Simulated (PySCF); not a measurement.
ClI3Si. Atoms are numbered in the order given.

```xyz
5

Cl     0.0000     0.0000     2.5492
Si     0.0000     0.0000     0.4787
I     -2.0126    -1.1620    -0.3147
I      0.0000     2.3239    -0.3147
I      2.0126    -1.1620    -0.3147
```

The structure is a stationary point at PBE-D3(BJ)/def2-SVP. The def2 effective core potentials stand for the cores of I; spin–orbit coupling is left out.

Calculation: PBE/def2-TZVP in PySCF.

ESP charges are fitted to the potential on shells at 1.4 to 2.0 van der Waals radii. Atomic charges (e):

| atom | Löwdin | ESP fit |
|---|---|---|
| Cl1 | 0.27 | … |
| Si2 | -0.90 | … |
| I3 | 0.21 | … |
| I4 | 0.21 | … |
| I5 | 0.21 | … |

Problem. Complete the blanks. (The exact figures need the calculation; the answer reports its results.)

Solution. 
- Cl1, ESP fit: 0.10
- Si2, ESP fit: -0.47
- I3, ESP fit: 0.12
- I4, ESP fit: 0.12
- I5, ESP fit: 0.12

Computed Mayer and Wiberg (Löwdin basis) orders of the bonds:
| bond | Mayer | Wiberg |
|---|---|---|
| Cl1–Si2 | 1.21 | 1.84 |
| Si2–I3 | 1.18 | 1.68 |
| Si2–I4 | 1.18 | 1.68 |
| Si2–I5 | 1.18 | 1.68 |
